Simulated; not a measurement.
Input (MP2/STO-3G):

Input for the program:
```yaml
crystal:
  periodic: [false, false, false]
  atoms:
    - {symbol: Si, position_ang: [-0.00000000, -0.00000000, -0.63346213]}
    - {symbol: F, position_ang: [0.00000000, 0.00000000, 0.98538554]}
basis:
  gaussian:
    orbitals: STO-3G
magnetization: {spin_polarized: true, initial_magnetization: 1}
correlation: {method: mp2, electrons: outside_noble_gas}
```

From the last part of the output:

```
WARN dft: RAYON_NUM_THREADS=1 ignored (pool sized by the plan → 1); use --threads N
Functional definition: HF
integrals: 0.00 GiB planned
162 factors; integrals over basis functions are off by at most 2.6e-5 eV
mean field: 0.04 GiB planned
mean field evaluation 1: about -10436.3567 eV, gradient 9.8e0 eV
mean field evaluation 2: about -10436.3880 eV, gradient 9.8e0 eV
mean field evaluation 4: about -10437.3948 eV, gradient 7.9e-1 eV
mean field evaluation 8: about -10437.4097 eV, gradient 9.2e-3 eV
mean field evaluation 16: about -10437.4097 eV, gradient 4.2e-6 eV
mean field -10437.40971955 eV, -383.5677324632 hartree, gradient 8.0e-6 eV, S^2 0.752501; 2 other end points of the search recorded, 0 dependent functions left out
6 core orbitals not correlated
reference -10437.40971955 eV, -383.5677324632 hartree; 6, 5 occupied and 2, 3 virtual orbitals, 162 factors
second order -1.13409982 eV of doubles, -0.00000000 eV of singles
Total energy: -10438.54381937 eV, -383.6094098628 hartree
```
